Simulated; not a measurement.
# How BTe (hypothetical, Pm-3m) expands on warming, part 2 of 3

Wanted: α(T), C_P(T) and B(T) of BTe (hypothetical) in the quasi-harmonic approximation. The crystal structure is hypothetical: it was made by swapping elements on a known structure type.

DFT PBEsol, scalar-relativistic, plane waves, PAW.

So far. Step 2 (A first coarse run): The start is under 6.4 GPa at this level and looks like a metal on this mesh. Step 4 (Relaxing to small residual forces and stress): The residual pressure is -0.0017 GPa, small enough for phonons. The relaxed cell has a = 3.187 Å (conventional setting).

**5. The quasi-harmonic study, q-mesh 2×2×2**

The study relaxes the crystal at several strains, solves the phonons on some of them and minimises the free energy at each temperature (static energy, vibrations, the electrons in a metal, and PV under a set pressure); the q-mesh sets how far the force constants reach.

Input file input.yaml:

```yaml
crystal:
  lattice:
    - [3.1871564825, 0.0, 0.0]
    - [0.0, 3.1871564825, 0.0]
    - [0.0, 0.0, 3.1871564825]
  atoms:
    - { symbol: B, position: [0.0, 0.0, 0.0] }
    - { symbol: Te, position: [0.5, 0.5, 0.5] }
kpoints:
  mp_grid: { grid: [16, 16, 16] }
hamiltonian:
  xc: pbesol
scf:
  occupations: { method: methfessel_paxton, width: 0.2 }
output:
  eigenvalues: true
phonons:
  method: dfpt
  qmesh: [2, 2, 2]
  temperatures: { t_max: 800.0, t_step: 50 }
  thermal_expansion: {}
```

The run is started by

```
dft run input.yaml --threads 4 --pin off --max-ram 8192MiB --backend cpu --events-out ev --progress --plain --runs-dir out
```

Numbers of over 12 decimals in the logs are rounded to 6 here.

Output:

```text
The last accepted step is kept in <dir> (removed where the run ends without a failure and the disk answers)
Engine: dft, aarch64-unknown-linux-gnu
Pseudopotentials: kind: paw
Pseudopotential: B, paw, valence charge 3, recommended cutoff 420 eV (normal), B.paw
Pseudopotential: Te, paw, valence charge 16, recommended cutoff 420 eV (normal), Te.paw
Functional definition: PBEsol
  exchange = pbesol_x
  correlation = pbesol_c
Crystal: 2 atoms, lattice volume = 32.375 Å³
Basis set: ecut = 487.2 eV, 751 PW (Γ), exchange–correlation on 48×48×48 points (8 copies of the dense FFT grid, shifted against one another)
Bands: 14, of which v1, the nominal top of the filled ones, is band 10 counted from 1 (9 counted from 0)
Symmetry: 48 space group operations
Space group: Pm-3m (ITA 221), of the structure as read, at distance tolerance 3.2e-5 Å
k-points: 165 of 4096
Non-local potential: B, projectors of the file, l = 0: 2, l = 1: 2, l = 2: 1
Non-local potential: Te, projectors of the file, l = 0: 2, l = 1: 2, l = 2: 2, l = 3: 2
PAW form: soft (Blöchl's): semilocal exchange-correlation on the pseudo side does not see the compensation charge
PAW frozen core: B, regenerated for the run's functional, and the local potential with it (the file was generated under x = pbe(κ = 0.804, μ = 0.219515), c = pbe(β = 0.066725))
PAW frozen core: Te, regenerated for the run's functional, and the local potential with it (the file was generated under x = pbe(κ = 0.804, μ = 0.219515), c = pbe(β = 0.066725))
PAW one-centre angular grid: B, 110 points (default); XC on 64 Gauss nodes
PAW one-centre angular grid: Te, 590 points (default); XC on 64 Gauss nodes
Initial density: superposition of atomic densities (neutral atoms: chi_scale 0, normalization atom), corrected by the library's trained network
Initial wavefunctions: pseudopotential atomic-orbital guess
Functional: x = pbesol(κ = 0.804, μ = 0.123457), c = pbesol(β = 0.046)
SCF iter   1: F=—  HF=-7050.954732 eV  |F-HF|=—  |Δ(HF+E_count)|=         —  Δρ=5.85e-3  dr2=1.93e-2  ethr=1.77e-3  ⟨swp⟩=5.1  Hψ=12537  notcnv=0
preconditioner: auto → none  [metal: Δε(μ)=0.009 eV  Ē_g=10.623 eV  σ=0.200 eV  W_gap=0.04  n_scr=6 (ndim 8)  ℏωp=19.6 eV  f_vac=0.000  D(μ)=1.24/eV (n_scr^D=6)  sad-step TF]
SCF iter   2: F=—  HF=-7050.952010 eV  |F-HF|=—  |Δ(HF+E_count)|=   2.72e-3  S|Δr|=    0.00e0  Δρ=4.33e-3  dr2=1.15e-2  ethr=1.02e-4  ⟨swp⟩=1.1  Hψ=3652  notcnv=0
SCF iter   3: F=—  HF=-7050.948899 eV  |F-HF|=—  |Δ(HF+E_count)|=   3.11e-3  S|Δr|=    0.00e0  Δρ=5.31e-4  dr2=1.07e-4  ethr=6.03e-5  ⟨swp⟩=1.6  Hψ=2421  notcnv=0
SCF iter   4: F=—  HF=-7050.948902 eV  |F-HF|=—  |Δ(HF+E_count)|=   2.80e-6  S|Δr|=    0.00e0  Δρ=8.93e-5  dr2=2.00e-6  ethr=5.64e-7  ⟨swp⟩=2.5  Hψ=3464  notcnv=0
[...]
E_kinetic    = 221.195993
  E_local      = -995.315253  (includes V_loc(G=0)·N_el)
  E_nonlocal   = -293.897224
  E_hartree    = 702.827537
  E_xc         = -154.167487
  E_vxc        = -140.746993  (∫ρ·V_xc dr)
  E_paw        = -4659.553781  (= ΣΔE_a)
  E_vpaw       = -381.991844  (= ΣTr[D̂ρ^β])
  E_aug_tail   = -0.000035  (compensation charges beyond the density's cutoff)
  E_ewald      = -1872.426045
  E_core_change = 0.389526  (= ΣΔE_core)
  E_smearing   = -0.002142  (= −TS)
  E_closure    = 0.000000  (closes the sum)
  Σ components = -7050.948911   (vs F -7050.948911, Δ=0.00e0)
--- Forces (eV/Å), atoms counted from 1 ---
  atom   1  B      0.00000000     0.00000000    -0.00000000
  atom   2  Te     0.00000000    -0.00000000    -0.00000000
  max |Σ_I F_I| component: 1.31e-29 eV/Å
--- Stress (GPa, compression-positive) ---
       -0.002839       0.000000       0.000000
        0.000000      -0.002839      -0.000000
        0.000000      -0.000000      -0.002839
  P = ⅓ Tr σ = -0.0028 GPa (-0.028 kbar)
--- Band table (eV; the first three rows and the last of 165) ---
  k-point 0: bands = [... 6 lower, 10.8846, 11.1168, 11.1168, 11.1168, 17.1901, 17.1901, 20.0290, 20.0290]
  k-point 1: bands = [... 6 lower, 9.9759, 11.1742, 11.1742, 11.7411, 17.2399, 17.5700, 19.8921, 19.8921]
  k-point 2: bands = [... 6 lower, 8.7774, 11.3458, 11.3458, 12.2303, 17.3893, 18.4222, 19.4923, 19.4923]
  k-point 164: bands = [... 6 lower, 8.7933, 8.7933, 8.7933, 9.1786, 10.8276, 10.8276, 10.8276, 28.8972]
── thermal expansion: 3 new cells, 3 in all ──
thermal expansion: relaxation of cell 2
thermal expansion: relaxation of cell 3
── thermal expansion: 2 new cells, 5 in all ──
thermal expansion: relaxation of cell 4
thermal expansion: lower-state search of cell 4
thermal expansion: electrons of cell 4
thermal expansion: phonons of cell 4
WARN: thermal expansion, phonons of cell 4: eigensolver did not converge (k=37): 1 band(s) unlocked after 20 sweeps at ethr=1.00e-12 eV (lowest unlocked band 13, counted from 0; max residual 2.90e-6 eV among the unlocked bands, 2.90e-6 eV over every band)
WARN: thermal expansion: eigensolver_not_converged in the phonons of 1 cell: 4
WARN: thermal expansion: vibrations_at_or_below_zero in the phonons of 1 cell: 4
this run last wrote the structure of step 1 to <dir>
--- Relaxed structure (1 steps of the walk, 1 accepted, 0 SCFs on fresh bases) ---
  F+E_penalty+E_count = -7050.94891060 eV   max|allowed force component| = 6.574e-30 eV/Å
  atoms:
    - { symbol: B, position: [0.0, 0.0, 0.0] }
    - { symbol: Te, position: [0.5, 0.5, 0.5] }
--- Thermal expansion: 5 cells in 2 rounds, 0 GPa ---
  no lower state was reached at cell 4; its state was not examined: fill_not_monotonic
  not told: vibrations stand at or below zero in cell 4 (3.375 modes a cell, the lowest at -239.6 cm⁻¹): the crystal is at no minimum there, or its k-points are too few: type the crystal that it becomes, another pressure, or a denser kpoints.mp_grid, in a new run
  eigensolver_not_converged in the phonons of 1 cell: 4
  vibrations_at_or_below_zero in the phonons of 1 cell: 4
Error: vibrations stand at or below zero in cell 4 (3.375 modes a cell, the lowest at -239.6 cm⁻¹): the crystal is at no minimum there, or its k-points are too few: type the crystal that it becomes, another pressure, or a denser kpoints.mp_grid, in a new run
[key lines of the parts left out:]
SCF converged after 9 iterations
Free energy (F): -7050.948911 eV
Fermi energy:    12.939705 eV
```

Run time: 85 s. Hardware: 4 threads of Arm Neoverse V2, shared host; peak memory 1.3 GiB.

The run ended with an error.

The program's message: “vibrations stand at or below zero in cell 4 (3.375 modes a cell, the lowest at -239.6 cm⁻¹): the crystal is at no minimum there, or its k-points are too few: type the crystal that it becomes, another …”

**6. Phonons on strained cells, q-mesh 4×4×4**

Thermal expansion follows from how the free energy of the vibrations (and of the electrons in a metal) changes with strain, so the program makes strained cells, their phonons and a fit in one run.

Edit input.yaml of step 5 so:

```diff
@@ -18,3 +18,3 @@
   method: dfpt
-  qmesh: [2, 2, 2]
+  qmesh: [4, 4, 4]
   temperatures: { t_max: 800.0, t_step: 50 }
```

Output:

```text
The last accepted step is kept in <dir> (removed where the run ends without a failure and the disk answers)
Engine: dft, aarch64-unknown-linux-gnu
Pseudopotentials: kind: paw
Pseudopotential: B, paw, valence charge 3, recommended cutoff 420 eV (normal), B.paw
Pseudopotential: Te, paw, valence charge 16, recommended cutoff 420 eV (normal), Te.paw
Functional definition: PBEsol
  exchange = pbesol_x
  correlation = pbesol_c
Crystal: 2 atoms, lattice volume = 32.375 Å³
Basis set: ecut = 487.2 eV, 751 PW (Γ), exchange–correlation on 48×48×48 points (8 copies of the dense FFT grid, shifted against one another)
Bands: 14, of which v1, the nominal top of the filled ones, is band 10 counted from 1 (9 counted from 0)
Symmetry: 48 space group operations
Space group: Pm-3m (ITA 221), of the structure as read, at distance tolerance 3.2e-5 Å
k-points: 165 of 4096
Non-local potential: B, projectors of the file, l = 0: 2, l = 1: 2, l = 2: 1
Non-local potential: Te, projectors of the file, l = 0: 2, l = 1: 2, l = 2: 2, l = 3: 2
PAW form: soft (Blöchl's): semilocal exchange-correlation on the pseudo side does not see the compensation charge
PAW frozen core: B, regenerated for the run's functional, and the local potential with it (the file was generated under x = pbe(κ = 0.804, μ = 0.219515), c = pbe(β = 0.066725))
PAW frozen core: Te, regenerated for the run's functional, and the local potential with it (the file was generated under x = pbe(κ = 0.804, μ = 0.219515), c = pbe(β = 0.066725))
PAW one-centre angular grid: B, 110 points (default); XC on 64 Gauss nodes
PAW one-centre angular grid: Te, 590 points (default); XC on 64 Gauss nodes
Initial density: superposition of atomic densities (neutral atoms: chi_scale 0, normalization atom), corrected by the library's trained network
Initial wavefunctions: pseudopotential atomic-orbital guess
Functional: x = pbesol(κ = 0.804, μ = 0.123457), c = pbesol(β = 0.046)
SCF iter   1: F=—  HF=-7050.954732 eV  |F-HF|=—  |Δ(HF+E_count)|=         —  Δρ=5.85e-3  dr2=1.93e-2  ethr=1.77e-3  ⟨swp⟩=5.1  Hψ=12537  notcnv=0
preconditioner: auto → none  [metal: Δε(μ)=0.009 eV  Ē_g=10.623 eV  σ=0.200 eV  W_gap=0.04  n_scr=6 (ndim 8)  ℏωp=19.6 eV  f_vac=0.000  D(μ)=1.24/eV (n_scr^D=6)  sad-step TF]
SCF iter   2: F=—  HF=-7050.952010 eV  |F-HF|=—  |Δ(HF+E_count)|=   2.72e-3  S|Δr|=    0.00e0  Δρ=4.33e-3  dr2=1.15e-2  ethr=1.02e-4  ⟨swp⟩=1.1  Hψ=3652  notcnv=0
SCF iter   3: F=—  HF=-7050.948899 eV  |F-HF|=—  |Δ(HF+E_count)|=   3.11e-3  S|Δr|=    0.00e0  Δρ=5.31e-4  dr2=1.07e-4  ethr=6.03e-5  ⟨swp⟩=1.6  Hψ=2421  notcnv=0
SCF iter   4: F=—  HF=-7050.948902 eV  |F-HF|=—  |Δ(HF+E_count)|=   2.80e-6  S|Δr|=    0.00e0  Δρ=8.93e-5  dr2=2.00e-6  ethr=5.64e-7  ⟨swp⟩=2.5  Hψ=3464  notcnv=0
[...]
E_kinetic    = 221.195993
  E_local      = -995.315253  (includes V_loc(G=0)·N_el)
  E_nonlocal   = -293.897224
  E_hartree    = 702.827537
  E_xc         = -154.167487
  E_vxc        = -140.746993  (∫ρ·V_xc dr)
  E_paw        = -4659.553781  (= ΣΔE_a)
  E_vpaw       = -381.991844  (= ΣTr[D̂ρ^β])
  E_aug_tail   = -0.000035  (compensation charges beyond the density's cutoff)
  E_ewald      = -1872.426045
  E_core_change = 0.389526  (= ΣΔE_core)
  E_smearing   = -0.002142  (= −TS)
  E_closure    = 0.000000  (closes the sum)
  Σ components = -7050.948911   (vs F -7050.948911, Δ=0.00e0)
--- Forces (eV/Å), atoms counted from 1 ---
  atom   1  B      0.00000000     0.00000000    -0.00000000
  atom   2  Te     0.00000000    -0.00000000    -0.00000000
  max |Σ_I F_I| component: 1.31e-29 eV/Å
--- Stress (GPa, compression-positive) ---
       -0.002839       0.000000       0.000000
        0.000000      -0.002839      -0.000000
        0.000000      -0.000000      -0.002839
  P = ⅓ Tr σ = -0.0028 GPa (-0.028 kbar)
--- Band table (eV; the first three rows and the last of 165) ---
  k-point 0: bands = [... 6 lower, 10.8846, 11.1168, 11.1168, 11.1168, 17.1901, 17.1901, 20.0290, 20.0290]
  k-point 1: bands = [... 6 lower, 9.9759, 11.1742, 11.1742, 11.7411, 17.2399, 17.5700, 19.8921, 19.8921]
  k-point 2: bands = [... 6 lower, 8.7774, 11.3458, 11.3458, 12.2303, 17.3893, 18.4222, 19.4923, 19.4923]
  k-point 164: bands = [... 6 lower, 8.7933, 8.7933, 8.7933, 9.1786, 10.8276, 10.8276, 10.8276, 28.8972]
── thermal expansion: 3 new cells, 3 in all ──
thermal expansion: relaxation of cell 2
thermal expansion: relaxation of cell 3
── thermal expansion: 2 new cells, 5 in all ──
thermal expansion: relaxation of cell 4
thermal expansion: lower-state search of cell 4
thermal expansion: electrons of cell 4
thermal expansion: phonons of cell 4
WARN: thermal expansion, phonons of cell 4: eigensolver did not converge (k=37): 1 band(s) unlocked after 20 sweeps at ethr=1.00e-12 eV (lowest unlocked band 13, counted from 0; max residual 2.90e-6 eV among the unlocked bands, 2.90e-6 eV over every band)
WARN: thermal expansion: eigensolver_not_converged in the phonons of 1 cell: 4
WARN: thermal expansion: vibrations_at_or_below_zero in the phonons of 1 cell: 4
this run last wrote the structure of step 1 to <dir>
--- Relaxed structure (1 steps of the walk, 1 accepted, 0 SCFs on fresh bases) ---
  F+E_penalty+E_count = -7050.94891060 eV   max|allowed force component| = 6.574e-30 eV/Å
  atoms:
    - { symbol: B, position: [0.0, 0.0, 0.0] }
    - { symbol: Te, position: [0.5, 0.5, 0.5] }
--- Thermal expansion: 5 cells in 2 rounds, 0 GPa ---
  no lower state was reached at cell 4; its state was not examined: fill_not_monotonic
  not told: vibrations stand at or below zero in cell 4 (3.453 modes a cell, the lowest at -255.2 cm⁻¹): the crystal is at no minimum there, or its k-points are too few: type the crystal that it becomes, another pressure, or a denser kpoints.mp_grid, in a new run
  eigensolver_not_converged in the phonons of 1 cell: 4
  vibrations_at_or_below_zero in the phonons of 1 cell: 4
Error: vibrations stand at or below zero in cell 4 (3.453 modes a cell, the lowest at -255.2 cm⁻¹): the crystal is at no minimum there, or its k-points are too few: type the crystal that it becomes, another pressure, or a denser kpoints.mp_grid, in a new run
[key lines of the parts left out:]
SCF converged after 9 iterations
Free energy (F): -7050.948911 eV
Fermi energy:    12.939705 eV
```

It took 7.7 min on 4 threads; peak memory 3 GiB.

The run ended with an error.

The program's message: “vibrations stand at or below zero in cell 4 (3.453 modes a cell, the lowest at -255.2 cm⁻¹): the crystal is at no minimum there, or its k-points are too few: type the crystal that it becomes, another …”

[end of part 2 of 3]

[Logs are printed without paths, hosts, clocks, repeated set-up lines and the standing remarks that a program may print on its own settings, such as how far it seeks lower states.]

[Hosts, paths, dates, database ids (printed as entryN), source tags and the programs' standing remarks are cut or masked in the printed files.]

[A step with changed settings may run another functional than the one named; its input shows which.]

[Pressures of single members of a volume series are the stress at the run's cutoff; with an incomplete basis they can lie off −dE/dV of the same runs, and they are not shown converged.]
